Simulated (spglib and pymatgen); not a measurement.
**Sm(GeIr)2 in P4/nmm**

Space group P4/nmm, origin choice 1 (No. 129); a = 4.244 Å, b = 4.244 Å, c = 10.032 Å, α = 90.00°, β = 90.00°, γ = 90.00°

| atom | site | symmetry | x | y | z |
|---|---|---|---|---|---|
| Sm | 2c | 4mm | 0.0000 | 0.5000 | 0.2554 |
| Ge | 2b | -4m2 | 0.5000 | 0.5000 | 0.5000 |
| Ge | 2c | 4mm | 0.5000 | 0.0000 | 0.1315 |
| Ir | 2a | -4m2 | 0.0000 | 0.0000 | 0.0000 |
| Ir | 2c | 4mm | 0.5000 | 0.0000 | 0.3724 |

All Ir atoms are moved by 0.15 Å along [111], the rest is kept.

**Question.** Which space group has the crystal after this change?

**Answer.** Monoclinic, point group m (order 2, from 16), Pearson symbol mS20. Geometry alone; nothing is said of energy. Sites in one of the equivalent settings:

Space group Cm (No. 8); a = b = 6.0025 Å, c = 10.0316 Å, α = β = γ = 90.00°

```
atom  site  symmetry       x       y       z
----  ----  --------  ------  ------  ------
Sm      2a         m  0.0000  0.5000  0.2554
Sm      2a         m  0.0000  0.0000  0.7446
Ge      4b         1  0.2500  0.2500  0.5000
Ge      2a         m  0.0000  0.5000  0.8685
Ge      2a         m  0.0000  0.0000  0.1315
Ir      4b         1  0.2628  0.2500  0.0128
Ir      2a         m  0.0128  0.5000  0.6404
Ir      2a         m  0.0128  0.0000  0.3853
```

Structure: Materials Project mp-1079613, relaxed with DFT. (spglib and pymatgen; tolerance 0.01 Å.)
